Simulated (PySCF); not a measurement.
Gas-phase reaction: Ag2 + 2 F → 2 AgF

Computed with PySCF and rigid-rotor harmonic-oscillator thermochemistry at 1 bar. † marks an energy on the PBE0/def2-TZVP geometry and frequencies. MP2 and CCSD(T) freeze the core. Open shells (unrestricted): F (multiplicity 2, electronic degeneracy 6); the rest are closed-shell singlets. Spin-orbit splitting is ignored; it lowers the true energy and changes the entropy of F. B3LYP is the form with VWN-RPA correlation. Ag: scalar-relativistic def2 core potential, no spin-orbit coupling. MP2 isn't extrapolated to the basis-set limit; its ΔH°(298 K) is -455.2 kJ in def2-SVP and -504.6 kJ in def2-TZVPP. CCSD(T) isn't extrapolated to the basis-set limit; its ΔH°(298 K) is -420.1 kJ in def2-SVP and -473.2 kJ in def2-TZVPP. The harmonic model lacks anharmonicity and excited electronic states, which grow with temperature; levels with a mode under 35 cm⁻¹ are left out. Warning, large T1 diagnostic: AgF (CCSD(T)/def2-SVP†).

ΔH° and ΔS° at 298 K: B3LYP/def2-TZVP† -470 kJ, -107 J/K; CCSD(T)/def2-SVP† -420 kJ, -107 J/K; M06-2X/def2-TZVP† -494 kJ, -107 J/K; MP2/def2-TZVPP† -505 kJ, -107 J/K.

### Question
With the heat capacities included, give log10 K (1 bar) at 500, 1200, 1400, 1600, 1800 K from B3LYP/def2-TZVP†, CCSD(T)/def2-SVP†, M06-2X/def2-TZVP†, MP2/def2-TZVPP†.

### Answer
| T (K) | B3LYP/def2-TZVP† | CCSD(T)/def2-SVP† | M06-2X/def2-TZVP† | MP2/def2-TZVPP† |
|---|---|---|---|---|
| 500 | 43.4 | 38.2 | 46.0 | 47.1 |
| 1200 | 14.6 | 12.4 | 15.7 | 16.1 |
| 1400 | 11.7 | 9.8 | 12.6 | 12.9 |
| 1600 | 9.4 | 7.8 | 10.2 | 10.6 |
| 1800 | 7.7 | 6.3 | 8.4 | 8.7 |
